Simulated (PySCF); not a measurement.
Gas-phase reaction: 3 Br₂ + 2 AlO + 2 N₂O ⇌ 2 AlBr₃ + 4 NO

Energies from PySCF, thermal terms from the rigid-rotor harmonic-oscillator model, ideal gas at 1 bar. 'Table' is the NASA 1993 thermochemical table (part measured, part estimated). After a fit of one offset per element over all species, the range-separated, M06-2X, PBE0/def2-QZVP and CCSD(T)/def2-TZVPP enthalpies, where run, lie to one side of the table for AlBr₃ (-15 kJ/mol): a fault of the table's entry, another state or a shared error of the levels is possible; this was not checked at source. † marks an energy on the PBE0/def2-TZVP geometry and frequencies; other levels use their own. 6-31G* has spherical d functions here. Open shells (unrestricted): AlO (multiplicity 2), NO (multiplicity 2, electronic degeneracy 4); the rest are closed-shell singlets. Spin-orbit splitting is ignored; it lowers the true energy and changes the entropy of NO. B3LYP is the form with VWN-RPA correlation. Br: all electrons, no relativistic terms. The harmonic model lacks anharmonicity and excited electronic states, which grow with temperature; levels with a mode under 35 cm⁻¹ are left out. Soft modes under 120 cm⁻¹ make the harmonic entropy rough for AlBr₃. The table's entry may be an old estimate for AlO, AlBr₃ (not checked at source).

```tsv
level	ΔH°(298 K), kJ	minus table	ΔG°(1200 K), kJ
table	-845.6	-	-769.7
B3LYP/6-31G*	-842.4	3.2	-765.7
B3LYP/def2-TZVP†	-806.2	39.4	-733.8
BLYP/def2-TZVP†	-675.8	169.8	-603.3
PBE/def2-TZVP†	-699.6	146.0	-627.2
PBE0/def2-QZVP†	-847.2	-1.6	-774.8
PBE0/def2-TZVP	-863.5	-17.9	-791.0
r2SCAN/def2-TZVP†	-839.2	6.4	-766.7
LDA/def2-TZVP†	-641.2	204.4	-568.7
ωB97M-V/def2-TZVP†	-926.1	-80.5	-853.6
ωB97X-V/def2-TZVP†	-970.1	-124.5	-897.7
```
